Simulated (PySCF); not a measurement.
Gas-phase reaction: Si + 5 SiH₂F₂ = 4 SiHF₂ + 2 SiH₃F

Method: PySCF energies (xtb for GFN2) plus ideal-gas RRHO corrections (1 bar). † marks an energy on the PBE0/def2-TZVP geometry and frequencies; other levels use their own. CCSD(T) freezes the core. Open shells (unrestricted): Si (multiplicity 3, electronic degeneracy 9), SiHF₂ (multiplicity 2); the rest are closed-shell singlets. GFN2 has no spin-polarisation term. Spin-orbit splitting is ignored; it lowers the true energy and changes the entropy of Si. B3LYP is the form with VWN-RPA correlation. SiHF₂: computed as isolated molecules; such fragments, hydroxides, amides, oligomers or adducts are transient or little studied in the gas. CCSD(T) isn't extrapolated to the basis-set limit; its ΔH°(298 K) is 377.4 kJ in def2-SVP and 364.7 kJ in def2-TZVPP. The harmonic model lacks anharmonicity and excited electronic states, which grow with temperature; levels with a mode under 35 cm⁻¹ are left out.

ΔH° and ΔS° at 298 K: B3LYP/def2-TZVP† 306 kJ, 84 J/K; CCSD(T)/def2-TZVPP† 365 kJ, 84 J/K; GFN2-xTB 382 kJ, 79 J/K; M06-2X/def2-TZVP† 315 kJ, 84 J/K; PBE/def2-SVP 274 kJ, 85 J/K.

Task: With the heat capacities included, give log10 K (1 bar) at 800, 1000, 1600, 2000, 2500 K from B3LYP/def2-TZVP†, CCSD(T)/def2-TZVPP†, GFN2-xTB, M06-2X/def2-TZVP†, PBE/def2-SVP.

Result: 
| T (K) | B3LYP/def2-TZVP† | CCSD(T)/def2-TZVPP† | GFN2-xTB | M06-2X/def2-TZVP† | PBE/def2-SVP |
|---|---|---|---|---|---|
| 800 | -15.6 | -19.4 | -20.9 | -16.2 | -13.4 |
| 1000 | -11.6 | -14.7 | -16.0 | -12.1 | -9.9 |
| 1600 | -5.7 | -7.6 | -8.6 | -6.0 | -4.6 |
| 2000 | -3.8 | -5.3 | -6.2 | -4.0 | -2.9 |
| 2500 | -2.2 | -3.5 | -4.3 | -2.4 | -1.5 |
